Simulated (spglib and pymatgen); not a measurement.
**LiMnAsO4 in Pnma**

Space group Pnma (No. 62); a = 10.9159 Å, b = 6.2464 Å, c = 4.9993 Å, α = 90.00°, β = 90.00°, γ = 90.00°

```json
[
 {"atom": "Li", "site": "4a", "symmetry": "-1", "x": "0.0000", "y": "0.0000", "z": "0.0000"},
 {"atom": "Mn", "site": "4c", "symmetry": ".m.", "x": "0.2234", "y": "0.7500", "z": "0.4898"},
 {"atom": "As", "site": "4c", "symmetry": ".m.", "x": "0.0909", "y": "0.2500", "z": "0.4290"},
 {"atom": "O", "site": "4c", "symmetry": ".m.", "x": "0.0935", "y": "0.2500", "z": "0.7710"},
 {"atom": "O", "site": "4c", "symmetry": ".m.", "x": "0.4473", "y": "0.2500", "z": "0.2150"},
 {"atom": "O", "site": "8d", "symmetry": "1", "x": "0.1655", "y": "0.0354", "z": "0.2782"}
]
```

Question: Decompose the zone-centre vibrations into irreducible representations and say which are IR or Raman active.

Answer: Point group mmm, 28 atoms in the primitive cell, 84 modes. Γ = 11Ag + 7B1g + 11B2g + 7B3g + 10Au + 14B1u + 10B2u + 14B3u. Acoustic: B1u + B2u + B3u. IR active: 13B1u + 9B2u + 13B3u. Raman active: 11Ag + 7B1g + 11B2g + 7B3g. Silent: 10Au. (Labels as in phonopy's character tables, standard setting.)

Question: State what symmetry allows for the dielectric, piezoelectric and elastic tensors.

Answer: Point group: mmm
Centre of inversion: yes
Chiral (Sohncke) group: no
Spontaneous polarisation: forbidden
Dielectric tensor: 3 independent; non-zero ε11, ε22, ε33
Piezoelectric tensor: all zero
Elastic tensor: 9 independent; non-zero C11, C12, C13, C22, C23, C33, C44, C55, C66

(Cartesian frame: a along x, b in the xy plane; Voigt indices.)

The structure is the DFT-relaxed one (GGA, GGA+U or r2SCAN) of Materials Project entry mp-20052. By spglib and pymatgen, symprec 0.01 Å.
